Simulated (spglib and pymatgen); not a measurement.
Space group Fm-3m (No. 225); a = b = c = 9.8274 Å, α = β = γ = 90.00°

```
atom  site  symmetry       x       y       z
----  ----  --------  ------  ------  ------
Tl      8c      -43m  0.2500  0.2500  0.2500
Pt      4a      m-3m  0.0000  0.0000  0.0000
Cl     24e      4m.m  0.0000  0.0000  0.2372
```

**Question.** Decompose the zone-centre vibrations into irreducible representations and say which are IR or Raman active.

**Answer.** Point group m-3m, 9 atoms in the primitive cell, 27 modes. Γ = A1g + Eg + T1g + 2T2g + 4T1u + T2u. Acoustic: T1u. IR active: 3T1u. Raman active: A1g + Eg + 2T2g. Silent: T1g + T2u. (Labels as in phonopy's character tables, standard setting.)

The structure is the DFT-relaxed one (GGA, GGA+U or r2SCAN) of Materials Project entry mp-27834. (spglib and pymatgen; tolerance 0.01 Å.)
